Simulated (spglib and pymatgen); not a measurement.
An unreduced description of a crystal follows.

```
Ca4GdB3O10
1.0
   -0.69977     0.00000     3.51412
    4.07536    -8.08874     0.00000
    4.77513     8.08874    -3.51412
B Ca Gd O
3 4 1 10
Direct
  0.08958   0.50517   0.28601
  0.84748   0.27377   0.66481
  0.23728   0.88397   0.05461
  0.09498   0.65857   0.66521
  0.75228   0.57537   0.99241
  0.86918   0.88437   0.43941
  0.11608   0.21157   0.35621
  0.01628   0.13097   0.91181
  0.51558   0.09407   0.53011
  0.03818   0.35947   0.85411
  0.32438   0.07327   0.14031
  0.98218   0.36677   0.60821
  0.82118   0.33097   0.11181
  0.26298   0.95797   0.73881
  0.14758   0.66537   0.29721
  0.86038   0.74927   0.87491
  0.52158   0.82737   0.14761
  0.29658   0.51637   0.44621
```

Question: Find the space group, the conventional cell and the occupied Wyckoff positions.

Answer: Monoclinic, point group m, Pearson symbol mS36; the primitive cell holds 18 atoms. Sites, in one of the equivalent choices of origin:

Space group Cm (No. 8); a = 8.151 Å, b = 16.177 Å, c = 3.583 Å, α = γ = 90.00°, β = 101.26°

```csv
atom,site,symmetry,x,y,z
Ca,4b,1,0.2364,0.3181,0.3425
Ca,4b,1,0.3584,0.1129,0.6726
Gd,2a,m,0.4989,0.5000,0.9979
B,4b,1,0.0510,0.1949,0.9197
B,2a,m,0.1247,0.5000,0.2988
O,2a,m,0.2989,0.5000,0.3930
O,4b,1,0.0328,0.2697,0.7284
O,2a,m,0.1719,0.0000,0.5782
O,4b,1,0.0390,0.4255,0.2520
O,4b,1,0.2082,0.1724,0.1169
O,4b,1,0.4135,0.3569,0.9183
```

Structure: Materials Project mp-6943, relaxed with DFT. (spglib and pymatgen; tolerance 0.01 Å.)
